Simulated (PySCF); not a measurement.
Gas-phase reaction: SiF4 + SiCl4 → 2 SiCl2F2

Energies from PySCF (xtb for GFN2), thermal terms from the rigid-rotor harmonic-oscillator model, ideal gas at 1 bar. † marks an energy on the PBE0/def2-TZVP geometry and frequencies; other levels use their own. MP2 and CCSD(T) freeze the core. All species are closed-shell singlets. MP2 isn't extrapolated to the basis-set limit. CCSD(T) isn't extrapolated to the basis-set limit.

| level | ΔH°(298 K), kJ |
|---|---|
| CCSD(T)/def2-SVP† | 5 |
| CCSD(T)/def2-TZVPP† | 6 |
| GFN2-xTB | 18 |
| M06-2X/def2-TZVP† | 6 |
| MP2/def2-SVP† | 7 |
| PBE/def2-SVP | -4 |
| PBE/def2-TZVP† | [?] |
| PBE0/def2-QZVP† | 3 |
| PBE0/def2-TZVP | [?] |
| ωB97M-V/def2-TZVP† | [?] |
| ωB97X-V/def2-TZVP† | [?] |

Task: Complete the blanks.

Result: 
- PBE/def2-TZVP†, ΔH°(298 K), kJ: 0
- PBE0/def2-TZVP, ΔH°(298 K), kJ: 3
- ωB97M-V/def2-TZVP†, ΔH°(298 K), kJ: 2
- ωB97X-V/def2-TZVP†, ΔH°(298 K), kJ: 0
